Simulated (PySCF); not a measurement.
Gas-phase reaction: 6 SiH₂F + SiF₄ = 3 SiF₂ + 4 SiH₃F

Computed with PySCF (xtb for GFN2) and rigid-rotor harmonic-oscillator thermochemistry at 1 bar. † marks an energy on the PBE0/def2-TZVP geometry and frequencies; other levels use their own. Open shells (unrestricted): SiH₂F (multiplicity 2); the rest are closed-shell singlets. GFN2 has no spin-polarisation term. SiH₂F: computed as isolated molecules; such fragments, hydroxides, amides, oligomers or adducts are transient or little studied in the gas.

GFN2-xTB gives ΔH°(298 K) = -714 kJ.

### Question
What do PBE0/def2-QZVP†, HF/def2-TZVP†, r2SCAN/def2-TZVP† give?

### Answer
PBE0/def2-QZVP†: -536 kJ; HF/def2-TZVP†: -363 kJ; r2SCAN/def2-TZVP†: -487 kJ. For scale, ΔH°(298 K) is -714 kJ at this level, -679 kJ at ωB97M-V/def2-TZVP†, and runs from -714 to -363 kJ over the 20 levels computed († marks an energy on the PBE0/def2-TZVP geometry).
